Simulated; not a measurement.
Input for the program: U-SVWN5/def2-TZVPP on FSi (SMILES F[Si]), 2S+1 = 4, a spin state set in the input, which need not be the lowest.

Input for the program:
```yaml
crystal:
  periodic: [false, false, false]
  atoms:
    - {symbol: F, position_ang: [-0.00000000, -0.00000000, -0.99015321]}
    - {symbol: Si, position_ang: [0.00000000, 0.00000000, 0.63652707]}
basis:
  gaussian:
    orbitals: def2-TZVPP
hamiltonian:
  xc: {name: SVWN5}
magnetization: {spin_polarized: true, initial_magnetization: 3}
```

Program output:

```
WARN dft: RAYON_NUM_THREADS=2 ignored (pool sized by the plan → 2); use --threads N
Functional definition: SVWN5
integrals: 0.01 GiB planned
444 factors; their error is unknown
mean field: 0.16 GiB planned
mean field evaluation 1: about -10541.6028 eV, gradient 2.0e1 eV
mean field evaluation 2: about -10531.1516 eV, gradient 6.0e1 eV
mean field evaluation 4: about -10542.8124 eV, gradient 1.3e0 eV
mean field evaluation 8: about -10542.8012 eV, gradient 2.2e-2 eV
mean field -10542.80119794 eV, -387.4407978571 hartree, gradient 6.6e-5 eV, S^2 3.750699; 0 other end points of the search recorded, 0 dependent functions left out
reference -10542.80122079 eV, -387.4407986968 hartree; 13, 10 occupied and 60, 63 virtual orbitals, 444 factors
Total energy: -10542.80122079 eV, -387.4407986968 hartree
```

Self-consistency was reached.

Cost: around 0.6 core-seconds (rough).
